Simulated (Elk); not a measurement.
## Mn3GeP: magneto-optical Kerr spectrum

Wanted: σ_xx, σ_xy and the Kerr angle of Mn3GeP with spin–orbit coupling.

Program: Elk 11.2.3 (patched build). Level of theory: LDA (Perdew-Wang); all-electron APW+lo, Dirac cores, scalar-relativistic bands with second-variational spin-orbit coupling. Results are calculated unless marked as measured.

Most raw output is cut from this account.

**1. The starting structure**

The structure is cubic, space group Pm-3m (No. 221). Conventional cell: a = 4.052 Å, b = 4.052 Å, c = 4.052 Å, α = 90.00°, β = 90.00°, γ = 90.00°. Mn has 2 P at 2.03 Å and 4 Ge at 2.87 Å and 8 Mn at 2.87 Å nearest. Nearest to Ge lie 12 Mn at 2.87 Å. P has 6 Mn at 2.03 Å nearest. invented: Mn3SnN (Pm-3m) with Ge for Sn, P for N. Farther neighbours are not listed.

The cell is a made-up one and need not be a known phase.

**2. Ground state with spin–orbit coupling**

In a ferromagnet the Kerr effect comes from exchange splitting and spin–orbit coupling together. The parallel order is imposed here; no other order was tried.

In this input [111] lies along z, the axis of the moments and of the light.

Moments are seeded by fields in the spheres (the last three columns under atoms), set against the wanted direction and reduced each loop.

elk.in

```
tasks
  0
  15
  33
  73

xctype
  3

rgkmax
  7.0

nempty
  14

swidth
  0.003

reducebf
  0.5

epsengy
  1e-05

maxscl
  100

lmaxi
  3

spinpol
  .true.

spinorb
  .true.

cmagz
  .true.

sppath
  './'

avec
  6.03939684919 -1.61825150850 4.42114534067
  -1.61825150850 6.03939684919 4.42114534067
  -4.42114534067 -4.42114534067 4.42114534067

atoms
  3
  'Mn.in'
  3
  0.0000000000 0.5000000000 0.5000000000   0.000000 0.000000 -0.105000
  0.5000000000 0.0000000000 0.5000000000   0.000000 0.000000 -0.105000
  0.5000000000 0.5000000000 0.0000000000   0.000000 0.000000 -0.105000
  'Ge.in'
  1
  0.0000000000 0.0000000000 0.0000000000   0.000000 0.000000 0.000000
  'P.in'
  1
  0.5000000000 0.5000000000 0.5000000000   0.000000 0.000000 0.000000

ngridk
  6 6 6

plot3d
  0 0 0
  1 0 0
  0 1 0
  0 0 1
  21 21 21
```

Launch:

```sh
> OMP_NUM_THREADS=4 elk
```

Run time: 12 min. Hardware: 4 threads of Intel Xeon 6975P-C (Granite Rapids), shared host; peak memory 0.39 GiB; 44 min of CPU time.

Spin moment in the muffin-tin sphere by atom:

| atom | spin moment in the muffin-tin sphere (μB) |
| --- | --- |
| Mn1 | 1.01 |
| Mn2 | 1.01 |
| Mn3 | 1.01 |
| Ge4 | -0.09 |
| P5 | -0.06 |

Read from the output:

- density of states at the Fermi level: 4.846 states/eV/cell
- moment between the spheres: 0.1440 μB
- magnetization: 3.044 μB
- final state: ferromagnetic

After 23 cycles the largest moment stands at 1.01 μB.

Orbital moment <L> in the sphere by atom:

| atom | x (μB) | y (μB) | z (μB) | size |
| --- | --- | --- | --- | --- |
| Mn1 | 0.0023 | -0.0006 | 0.0069 | 0.0073 |
| Mn2 | -0.0006 | 0.0023 | 0.0069 | 0.0073 |
| Mn3 | -0.0017 | -0.0017 | 0.0069 | 0.0073 |
| Ge4 | 0.0000 | 0.0000 | 0.0009 | 0.0009 |
| P5 | 0.0000 | 0.0000 | -0.0001 | 0.0001 |

**3. States and momentum matrix elements on a finer mesh**

Optical spectra need more k points than the density, so the states are solved once on a finer mesh in the saved potential.

elk.in

```
tasks
  1
  120

xctype
  3

rgkmax
  7.0

nempty
  14

swidth
  0.003

reducebf
  0.5

epsengy
  1e-05

maxscl
  1

lmaxi
  3

spinpol
  .true.

spinorb
  .true.

cmagz
  .true.

sppath
  './'

avec
  6.03939684919 -1.61825150850 4.42114534067
  -1.61825150850 6.03939684919 4.42114534067
  -4.42114534067 -4.42114534067 4.42114534067

atoms
  3
  'Mn.in'
  3
  0.0000000000 0.5000000000 0.5000000000   0.000000 0.000000 -0.000105
  0.5000000000 0.0000000000 0.5000000000   0.000000 0.000000 -0.000105
  0.5000000000 0.5000000000 0.0000000000   0.000000 0.000000 -0.000105
  'Ge.in'
  1
  0.0000000000 0.0000000000 0.0000000000   0.000000 0.000000 0.000000
  'P.in'
  1
  0.5000000000 0.5000000000 0.5000000000   0.000000 0.000000 0.000000

ngridk
  10 10 10
```

Launch:

```sh
> OMP_NUM_THREADS=4 elk
```

It took 3.3 min on 4 threads; peak memory 1 GiB.

Numbers from this step:

```yaml
magnetization: 3.053 μB
largest_moment: 1.018 μB
```

**4. Optics with a broadening of 0.11 eV**

The broadening stands for the lifetime of the excited states; it lowers and widens the peaks.

elk.in: that of step 3 with these lines changed.

```diff
@@ -1,4 +1,4 @@
 tasks
-  1
-  120
+  121
+  122
 
@@ -14,3 +14,3 @@
 swidth
-  0.003
+  0.004
 
@@ -23,3 +23,3 @@
 maxscl
-  1
+  100
 
@@ -36,2 +36,5 @@
   .true.
+
+intraband
+  .false.
 
@@ -61 +64,10 @@
   10 10 10
+
+wplot
+  240 100 0
+  0.00000 0.30000
+
+optcomp
+  1 1
+  1 2
+  3 3
```

Launch:

```sh
> OMP_NUM_THREADS=4 elk
```

Wall time 83 s (4 threads); peak memory 0.06 GiB; 5.5 min of CPU time.

Intraband term left out, so in a metal the low energies lack the Drude part. Polar Kerr angle against photon energy; values in degrees:

| photon energy (eV) | rotation | ellipticity |
| --- | --- | --- |
| 0.0 | 0 | 0 |
| 0.5 | 0.141 | 0.0152 |
| 1.0 | 0.381 | 0.0737 |
| 1.5 | 0.0888 | 0.176 |
| 2.0 | 0.195 | 0.0883 |
| 2.5 | 0.148 | 0.150 |
| 3.0 | 0.0744 | 0.105 |
| 3.5 | 0.322 | -0.154 |
| 4.0 | 0.129 | 0.423 |
| 4.5 | -0.249 | 0.230 |
| 5.0 | -0.0344 | -0.0163 |
| 5.5 | 0.101 | 0.110 |
| 6.0 | -0.136 | 0.120 |
| 6.5 | 0.132 | -0.0801 |
| 7.0 | 0.00682 | 0.0385 |
| 7.5 | -0.0243 | -1.5e-4 |
| 8.0 | 0.100 | 0.0343 |

Intraband term left out, so in a metal the low energies lack the Drude part. The optical conductivity by photon energy:

| photon energy (eV) | Re sigma xx (S/cm) | Im sigma xx (S/cm) | Re sigma xy (S/cm) | Im sigma xy (S/cm) | Re sigma zz (S/cm) | Im sigma zz (S/cm) |
| --- | --- | --- | --- | --- | --- | --- |
| 0.0 | 2539 | 0 | -111 | 0 | 2454 | 0 |
| 0.5 | 2618 | -1414 | -48.5 | -6.91 | 2599 | -1444 |
| 1.0 | 4899 | -2253 | -221 | -72.8 | 4907 | -2262 |
| 1.5 | 6048 | -1651 | -11.7 | -120 | 6032 | -1683 |
| 2.0 | 5150 | 572 | -18.6 | -82.8 | 5146 | 564 |
| 2.5 | 4050 | -712 | -15.6 | -51.1 | 4049 | -723 |
| 3.0 | 4741 | -2782 | -28.4 | -36.7 | 4752 | -2789 |
| 3.5 | 9682 | -3626 | -297 | 65.8 | 9724 | -3642 |
| 4.0 | 9870 | 2327 | 244 | -234 | 9866 | 2328 |
| 4.5 | 7217 | 3189 | 134 | 97.4 | 7210 | 3189 |
| 5.0 | 5668 | 2622 | -3.12 | 12.0 | 5669 | 2612 |
| 5.5 | 5817 | 1443 | 15.0 | -41.5 | 5818 | 1443 |
| 6.0 | 6006 | 2678 | 46.9 | 34.2 | 6007 | 2682 |
| 6.5 | 5323 | 2739 | -26.0 | -31.8 | 5329 | 2734 |
| 7.0 | 4998 | 2833 | 8.99 | -2.41 | 5001 | 2827 |
| 7.5 | 5196 | 3057 | 0.368 | 6.00 | 5197 | 3053 |
| 8.0 | 4237 | 3449 | 9.95 | -19.0 | 4235 | 3451 |

**5. Optics with a broadening of 0.49 eV**

elk.in: that of step 4 with these lines changed.

```diff
@@ -14,3 +14,3 @@
 swidth
-  0.004
+  0.018
```

Launch:

```sh
> OMP_NUM_THREADS=4 elk
```

The job ended after 83 s (4 threads; peak memory 0.06 GiB; 5.5 min of CPU time).

Intraband term left out, so in a metal the low energies lack the Drude part. Polar Kerr angle against photon energy; values in degrees:

| photon energy (eV) | rotation | ellipticity |
| --- | --- | --- |
| 0.0 | 0 | 0 |
| 0.5 | 0.175 | -0.0470 |
| 1.0 | 0.223 | 0.0209 |
| 1.5 | 0.175 | 0.0788 |
| 2.0 | 0.158 | 0.0821 |
| 2.5 | 0.131 | 0.0999 |
| 3.0 | 0.108 | 0.0811 |
| 3.5 | 0.162 | 0.0820 |
| 4.0 | 0.119 | 0.199 |
| 4.5 | -0.0167 | 0.162 |
| 5.0 | 0.00237 | 0.0655 |
| 5.5 | 0.0316 | 0.0825 |
| 6.0 | -0.00947 | 0.0651 |
| 6.5 | 0.0291 | 0.0307 |
| 7.0 | 0.0276 | 0.0474 |
| 7.5 | 0.0291 | 0.0303 |
| 8.0 | 0.0525 | 0.0384 |

**6. An attempt with other settings**

An input with a fault is tried, to see how the program answers.

elk.in: that of step 2 with these lines changed.

```diff
@@ -2,5 +2,2 @@
   0
-  15
-  33
-  73
 
@@ -25,3 +22,3 @@
 maxscl
-  100
+  3
 
@@ -63,8 +60 @@
   6 6 6
-
-plot3d
-  0 0 0
-  1 0 0
-  0 1 0
-  0 0 1
-  21 21 21
```

Launch:

```sh
> OMP_NUM_THREADS=4 elk
```

Run time: 98 s. Hardware: 4 threads; peak memory 0.28 GiB.

The run stopped without converging, so none of its numbers is a property of the system.

The fault put into the input: too few SCF loops.

The limit on cycles came before convergence; raising it mends this.

**7. The strongest peak**

The largest local extreme of the rotation above 1.5 eV, for majority spin along +z:

| broadening (eV) | energy (eV) | rotation (°) | ellipticity (°) | rotation at 1.96 eV (°) |
| --- | --- | --- | --- | --- |
| 0.11 | 3.61 | 0.470 | 0.048 | 0.194 |
| 0.49 | 3.67 | 0.174 | 0.124 | 0.158 |

**8. What came out**

| Quantity | Value |
| --- | --- |
| net spin moment | 3.04 μB a cell |
| strongest peak above 1.5 eV | 0.47° at 3.6 eV |
| rotation at 1.96 eV | 0.19° |

What this shows: Above 1.5 eV the rotation peaks at 3.61 eV, with 0.47° for majority spin along +z at a broadening of 0.11 eV. The run's majority spin points along +z; the magnetisation points the other way, and the angle changes sign with it. The intraband (Drude) term is left out, which matters in a metal: most under about 1.5 eV, and higher wherever the diagonal response is small. These are independent-particle spectra on a 10×10×10 mesh, not shown converged. A linearisation energy was not found in some loops, which can move the energies.

[Logs and program files are shortened in this print: banners, set-up blocks, solver, clock and traceback lines can be left out without a mark of their own.]

[Logs are printed without paths, hosts, clocks, repeated set-up lines and the standing remarks that a program may print on its own settings, such as how far it seeks lower states.]

[Hosts, paths, dates, database ids (printed as entryN), source tags and the programs' standing remarks are cut or masked in the printed files.]

[Where a cell is said to come from a database of computed structures, the database is the Materials Project.]
